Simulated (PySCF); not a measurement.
Constitutional and geometric isomers with formula CH7B2N. Isolated molecules, 0 K electronic values unless said otherwise. One relaxed conformer stands for each flexible species; it need not be the lowest. Strings in code marks are SMILES.

The T1 excitation (TDA) from two functionals at the same geometries (B3LYP-D3(BJ)/def2-TZVP), both in PySCF: PBE-D3(BJ)/def2-TZVP and ωB97X-D3(BJ)/def2-TZVP. Excitations are Tamm–Dancoff values on a coarser integration grid. The basis has no diffuse functions, so Rydberg states are missing or too high.

```csv
species,ωB97X-D3(BJ)/def2-TZVP (eV)
`BBCN`,4.18
`BCNB`,5.13
`BNBC` (B–N–B–C torsion 180°),6.15
`BN(B)C`,5.74
`BC(N)B`,4.44
`B(N)CB`,5.41
`B(NC)B`,4.08
`CBBN` (C–B–B–N torsion 93°),4.27
`BB(C)N`,3.97
```

Problem. What does PBE-D3(BJ)/def2-TZVP give for each?

Solution. 
- `BBCN`: 2.43
- `BCNB`: 3.69
- `BNBC` (B–N–B–C torsion 180°): 5.23
- `BN(B)C`: 4.79
- `BC(N)B`: 2.75
- `B(N)CB`: 4.54
- `B(NC)B`: 3.46
- `CBBN` (C–B–B–N torsion 93°): 3.66
- `BB(C)N`: 3.35
Over these rows, drawn at random from the members with no instability flagged (it was tested for open shells, ions and some series alone), PBE minus ωB97X-D3(BJ): mean -1.05 eV, from -1.75 eV to -0.61 eV.
